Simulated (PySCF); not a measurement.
C₇H₁₁O₂, doublet, at a GFN2-xTB geometry; B3LYP/6-31G (PySCF).

The PySCF input:
```python
from pyscf import gto, scf, dft

mol = gto.M(
    atom='''
C    -2.169521   -0.963712    0.075695
C    -1.254400    0.272222    0.182964
C    -1.543277    1.003343    1.508990
C    -1.582991    1.219109   -0.972531
C     0.185263   -0.165185    0.153116
O     0.639580   -1.021800    1.136986
C     1.134834    0.216234   -0.804532
C     2.399378   -0.179818   -0.823371
O     3.523179   -0.503356   -0.879609
H    -3.213380   -0.659103    0.098428
H    -1.981305   -1.488506   -0.858196
H    -2.005723   -1.661060    0.895432
H    -0.906930    1.880847    1.598645
H    -1.363688    0.364463    2.371981
H    -2.582271    1.323462    1.540239
H    -1.423684    0.732503   -1.931595
H    -0.975879    2.119554   -0.921868
H    -2.628438    1.513992   -0.914158
H    -0.083618   -1.220813    1.740401
H     0.847123    0.882749   -1.600307
''',
    basis='6-31g',
    charge=0,
    spin=1,
    verbose=4,
)

mf = dft.UKS(mol)
mf.xc = 'b3lyp'
mf.kernel()
```

Q: Write the output that PySCF gives for this input, abridged.

A: 
```
PySCF version 2.14.0

[INPUT] verbose = 4
[INPUT] num. atoms = 20
[INPUT] num. electrons = 69
[INPUT] charge = 0
[INPUT] spin (= nelec alpha-beta = 2S) = 1
[INPUT] symmetry False subgroup None
[INPUT] Mole.unit = angstrom
[INPUT] Symbol           X                Y                Z      unit          X                Y                Z       unit  Magmom
[...]
nuclear repulsion = 448.301716708726
number of shells = 67
number of NR pGTOs = 242
number of NR cGTOs = 103
basis = 6-31g
ecp = {}

******** <class 'pyscf.dft.uks.UKS'> ********
method = UKS
initial guess = minao
damping factor = 0
level_shift factor = 0
DIIS = <class 'pyscf.scf.diis.CDIIS'>
diis_start_cycle = 1
diis_space = 8
diis_damp = 0
SCF conv_tol = 1e-09
SCF conv_tol_grad = None
SCF max_cycles = 50
direct_scf = True
direct_scf_tol = 1e-13
number electrons alpha = 35  beta = 34
XC library pyscf.dft.libxc version 7.1.2
    S. Lehtola, C. Steigemann, M. J. T. Oliveira, and M. A. L. Marques,  SoftwareX 7, 1–5 (2018)
XC functionals = b3lyp
    P. J. Stephens, F. J. Devlin, C. F. Chabalowski, and M. J. Frisch,  J. Phys. Chem. 98, 11623 (1994)
radial grids:
    Treutler-Ahlrichs [JCP 102, 346 (1995); DOI:10.1063/1.469408] (M4) radial grids

becke partition: Becke, JCP 88, 2547 (1988); DOI:10.1063/1.454033
pruning grids: <function nwchem_prune>
grids dens level: 3
symmetrized grids: False
atomic radii adjust function: <function treutler_atomic_radii_adjust>
small_rho_cutoff = 0
Set gradient conv threshold to 3.16228e-05
tot grids = 234880
init E= -424.828208740226

cycle= 1 E= -423.403871760047  delta_E= 1.42  |g|= 0.681  |ddm|=  3.1
cycle= 2 E= -422.840715761986  delta_E= 0.563  |g|= 1.38  |ddm|= 1.91
cycle= 3 E= -423.569526062501  delta_E= -0.729  |g|= 0.282  |ddm|= 1.33
cycle= 4 E= -423.606465192402  delta_E= -0.0369  |g|= 0.0577  |ddm|= 0.321
cycle= 5 E= -423.607759483861  delta_E= -0.00129  |g|= 0.0253  |ddm|= 0.0909
cycle= 6 E= -423.608110048574  delta_E= -0.000351  |g|= 0.00584  |ddm|= 0.0377
cycle= 7 E= -423.608136643027  delta_E= -2.66e-05  |g|= 0.0022  |ddm|= 0.00991
cycle= 8 E= -423.608142767032  delta_E= -6.12e-06  |g|= 0.000955  |ddm|= 0.00687
cycle= 9 E= -423.608143202711  delta_E= -4.36e-07  |g|= 0.000542  |ddm|= 0.00161
cycle= 10 E= -423.608143373953  delta_E= -1.71e-07  |g|= 0.000111  |ddm|= 0.000865
cycle= 11 E= -423.60814338391  delta_E= -9.96e-09  |g|= 8.12e-05  |ddm|= 0.000284
cycle= 12 E= -423.60814338762  delta_E= -3.71e-09  |g|= 2.72e-05  |ddm|= 9.82e-05
cycle= 13 E= -423.608143388901  delta_E= -1.28e-09  |g|= 1.29e-05  |ddm|= 8.95e-05
cycle= 14 E= -423.608143389117  delta_E= -2.17e-10  |g|= 5.52e-06  |ddm|= 3.49e-05
Extra cycle  E= -423.608143389126  delta_E= -8.98e-12  |g|= 7.59e-06  |ddm|= 1.69e-05
converged SCF energy = -423.608143389126  <S^2> = 0.76490526  2S+1 = 2.0148501
```
